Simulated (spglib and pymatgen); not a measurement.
Space group P-3m1 (No. 164); a = b = 3.0374 Å, c = 13.6437 Å, α = β = 90.00°, γ = 120.00°

```
atom  site  symmetry       x       y       z
----  ----  --------  ------  ------  ------
Ti      2d       3m.  0.6667  0.3333  0.4162
Ti      2d       3m.  0.6667  0.3333  0.0844
Al      2d       3m.  0.3333  0.6667  0.2510
C       1a      -3m.  0.0000  0.0000  0.0000
N       1b      -3m.  0.0000  0.0000  0.5000
```

The cell is strained by -2 % along [111]; perpendicular directions and fractional coordinates are kept.

Give the symmetry of the changed crystal and its independent sites.

Triclinic, point group -1 (order 2, from 12), Pearson symbol aP8. (No energy is implied.) Sites in one of the equivalent settings:

Space group P-1 (No. 2); a = 3.0346 Å, b = 3.0367 Å, c = 13.3838 Å, α = 89.75°, β = 89.51°, γ = 60.02°

```
atom  site  symmetry       x       y       z
----  ----  --------  ------  ------  ------
Ti      2i         1  0.3333  0.3333  0.5838
Ti      2i         1  0.6667  0.6667  0.0844
Al      2i         1  0.3333  0.3333  0.2510
C       1a        -1  0.0000  0.0000  0.0000
N       1b        -1  0.0000  0.0000  0.5000
```

Structure: Materials Project mp-1217141, relaxed with DFT. By spglib and pymatgen, symprec 0.01 Å.
